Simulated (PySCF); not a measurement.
Gas-phase reaction: 6 SiCl₂F₂ ⇌ 4 SiCl₃F + F₂ + 2 SiF₃

Method: PySCF energies plus ideal-gas RRHO corrections (1 bar). † marks an energy on the PBE0/def2-TZVP geometry and frequencies; other levels use their own. MP2 freezes the core. 6-31G* has spherical d functions here. Open shells (unrestricted): SiF₃ (multiplicity 2); the rest are closed-shell singlets. B3LYP is the form with VWN-RPA correlation. MP2 isn't extrapolated to the basis-set limit.

| level | ΔH°(298 K), kJ |
|---|---|
| B3LYP/6-31G* | 1172 |
| M06-2X/def2-TZVP† | 1219 |
| MP2/def2-TZVPP† | 1233 |
| PBE0/def2-QZVP† | ? |
| r2SCAN/def2-TZVP† | ? |

Complete the blanks.


- PBE0/def2-QZVP†, ΔH°(298 K), kJ: 1173
- r2SCAN/def2-TZVP†, ΔH°(298 K), kJ: 1177
